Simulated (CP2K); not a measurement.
CP2K 2026.2, DFT, PBE, Gaussian and plane waves, DZVP-MOLOPT bases, GTH-PBE potentials: cubic fluorite HfO2, atoms displaced (Hf32O64), 96 atoms. Basis and mesh were picked for this test and aren't claimed converged.

```json
{
 "cell": "10.16, 10.16, 10.16 Å; 90, 90, 90°",
 "distance_to_the_nearest_atom": "2.09 to 2.20 Å",
 "SCF method": "orbital transformation (no DIAGONALIZATION or MIXING section)",
 "task": "scf",
 "basis": "Hf=DZVP-MOLOPT-SR-GTH-q12 O=DZVP-MOLOPT-SR-GTH-q6",
 "GLOBAL/RUN_TYPE": "ENERGY_FORCE",
 "GLOBAL/PRINT_LEVEL": "LOW",
 "QS/METHOD": "GPW",
 "QS/EPS_DEFAULT": "1e-12",
 "MGRID/CUTOFF": "400 Ry",
 "MGRID/REL_CUTOFF": "50 Ry",
 "SCF/SCF_GUESS": "ATOMIC",
 "SCF/EPS_SCF": "1e-06",
 "SCF/OUTER_SCF/EPS_SCF": "1e-06",
 "GLOBAL/PREFERRED_DIAG_LIBRARY": "ELPA (default)",
 "SCF/OT/ALGORITHM": "STRICT (default)",
 "SCF/OT/N_HISTORY_VEC": "7 (default)",
 "MGRID/NGRIDS": "4 (default)",
 "basis_functions": "1664"
}
```

It runs on a single node (Intel Xeon 6 (Granite Rapids), 96 cores on 1 socket, 2 hardware threads a core, 3 L3 cache groups, 3 NUMA nodes).

Each time is the median wall time of two to five repeats, run one at a time on the otherwise empty machine; start-up is included. Unless noted, each process is bound to its own block of adjacent cores. Build: conda-forge: MPICH, OpenMP, OpenBLAS, FFTW, ScaLAPACK, ELPA, COSMA, DBCSR on BLAS. Other compilers and libraries give other times. Scratch files lie in a memory file system.

All on 48 ranks. Base settings, kept where nothing else is said: SCF/MAX_SCF = 25, SCF/OT/MINIMIZER = DIIS, SCF/OT/PRECONDITIONER = FULL_SINGLE_INVERSE, SCF/OUTER_SCF/MAX_SCF = 12. The settings tried:
- SCF/OT/PRECONDITIONER = FULL_S_INVERSE
- SCF/OT/PRECONDITIONER = FULL_SINGLE
- SCF/OT/PRECONDITIONER = FULL_KINETIC
- the base settings
- SCF/MAX_SCF = 10, SCF/OUTER_SCF/MAX_SCF = 30
- SCF/OT/MINIMIZER = CG

### Question
Which setting needs the fewest SCF steps (line-search steps included), and is it also the fastest?

### Answer
Fewest SCF steps (line-search steps included): SCF/MAX_SCF = 10, SCF/OUTER_SCF/MAX_SCF = 30 (35). Shortest time: SCF/MAX_SCF = 10, SCF/OUTER_SCF/MAX_SCF = 30, 17 s. All converged.

| setting | SCF steps (line-search steps included) | wall time |
|---|---|---|
| SCF/MAX_SCF = 10, SCF/OUTER_SCF/MAX_SCF = 30 | 35 | 17 s |
| the base settings | 42 | 20 s |
| SCF/OT/PRECONDITIONER = FULL_KINETIC | 56 | 25 s |
| SCF/OT/MINIMIZER = CG | 76 | 26 s |
| SCF/OT/PRECONDITIONER = FULL_SINGLE | 63 | 28 s |
| SCF/OT/PRECONDITIONER = FULL_S_INVERSE | 104 | 43 s |

8 planned settings were not run, for want of time.
